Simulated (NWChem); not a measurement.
|  | SMILES | formula | geometry optimised at |
|---|---|---|---|
| A | N#CO[SiH2][SiH3] | CH5NOSi2 | B3LYP/6-31G* (spherical d) |
| B | FC(F)=C | C2H2F2 | B3LYP/6-31G* (spherical d) |
| C | O=C=N[SiH2][SiH3] | CH5NOSi2 | B3LYP/6-31G* (spherical d) |
| D | O[Si@H]1N=C[SiH2]1 | CH5NOSi2 | B3LYP/6-31G* (spherical d) |

**Question.** Rank by dipole moment, lowest first, as NWChem gives it at LDA (Slater exchange, VWN5)/def2-TZVP. Flexible species stand in one conformer each, which need not be the lowest.

**Answer.** D (0.89 D), B (1.16 D), C (2.31 D), A (4.71 D)
